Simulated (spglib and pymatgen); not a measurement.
**Nd$_{8}$Ga$_{3}$Co structure problem**

A powder of Nd₈Ga₃Co is hexagonal.

Simulated powder pattern, Ag Kα, λ = 0.560885 Å (kinematic, ideal powder, no thermal factors, no anomalous dispersion; the 18 strongest lines at most, above 1 %, up to 2θ = 30°):

```json
[
 {"2θ (°)": "8.46", "I/Imax (%)": "11"},
 {"2θ (°)": "10.47", "I/Imax (%)": "36"},
 {"2θ (°)": "11.05", "I/Imax (%)": "16"},
 {"2θ (°)": "11.61", "I/Imax (%)": "100"},
 {"2θ (°)": "12.32", "I/Imax (%)": "80"},
 {"2θ (°)": "14.23", "I/Imax (%)": "8.6"},
 {"2θ (°)": "16.96", "I/Imax (%)": "20"},
 {"2θ (°)": "18.41", "I/Imax (%)": "8.7"},
 {"2θ (°)": "18.76", "I/Imax (%)": "10"},
 {"2θ (°)": "18.87", "I/Imax (%)": "8.7"},
 {"2θ (°)": "20.71", "I/Imax (%)": "10"},
 {"2θ (°)": "20.81", "I/Imax (%)": "15"},
 {"2θ (°)": "21.02", "I/Imax (%)": "10"},
 {"2θ (°)": "21.43", "I/Imax (%)": "11"},
 {"2θ (°)": "22.21", "I/Imax (%)": "14"},
 {"2θ (°)": "24.17", "I/Imax (%)": "7.9"},
 {"2θ (°)": "27.21", "I/Imax (%)": "7.6"},
 {"2θ (°)": "29.97", "I/Imax (%)": "9.2"}
]
```

Index the lines and give the lattice centring and cell parameters.

Centring P, a = b = 10.451 Å, c = 7.014 Å, α = β = 90.00°, γ = 120.00°. Lines: 8.46° (2 0 -2 1), 10.47° (2 1 -3 1), 11.05° (1 1 -2 2), 11.61° (2 0 -2 2)+(3 0 -3 1), 12.32° (2 2 -4 0), 14.23° (1 0 -1 3), 16.96° (4 0 -4 2)+(4 1 -5 1), 18.41° (5 0 -5 1), 18.76° (4 1 -5 2), 18.87° (3 1 -4 3)+(4 2 -6 0), 20.71° (3 3 -6 2), 20.81° (3 2 -5 3), 21.02° (4 2 -6 2), 21.43° (6 0 -6 0)+(4 1 -5 3), 22.21° (2 2 -4 4), 24.17° (2 0 -2 5)+(5 2 -7 2), 27.21° (5 1 -6 4)+(4 0 -4 5), 29.97° (4 2 -6 5)+(6 3 -9 2). The structure behind the pattern has space group P6₃mc (No. 186); the lines alone need not fix it.

Coordinates from mp-1192259 of the Materials Project (computed, not measured). (spglib and pymatgen; tolerance 0.01 Å.)
